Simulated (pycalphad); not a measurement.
CALPHAD calculation (pycalphad, COST 507 light-alloy database (1999)), 1 atm. These are 1990s assessments: newer ones move some temperatures and phases.

Molar enthalpy of Li-9.402Al (wt.%) in equilibrium (SER reference):

```
T (°C)  H (kJ/mol)           phases
------  ----------  ---------------
327          10.85           LIQUID
307          10.26           LIQUID
287           9.66           LIQUID
267           9.07           LIQUID
247           8.47           LIQUID
237           8.17           LIQUID
227           7.87  LIQUID + AL4LI9
207           7.06  LIQUID + AL4LI9
187           6.30  LIQUID + AL4LI9
167           2.61  BCC_A2 + AL4LI9
157           2.32  BCC_A2 + AL4LI9
147           2.03  BCC_A2 + AL4LI9
127           1.46  BCC_A2 + AL4LI9
107           0.91  BCC_A2 + AL4LI9
87            0.38  BCC_A2 + AL4LI9
67           -0.14  BCC_A2 + AL4LI9
47           -0.66  BCC_A2 + AL4LI9
27           -1.16  BCC_A2 + AL4LI9
```

Cooling from 237 °C to 167 °C, across the freezing range, releases 5.6 kJ/mol, or 746 J/g. The slope is 30 J/(mol K) in the liquid and 29 J/(mol K) just below the solidus, where it includes any heat of precipitation. Liquidus 227 °C, solidus 175 °C. Changes were sought between steps of 10 K, so a narrower field can be missed.

Database names, with the compositions (at.%) that they take in these runs: AL4LI9: Li 69 Al 31. BCC_A2 is bcc.
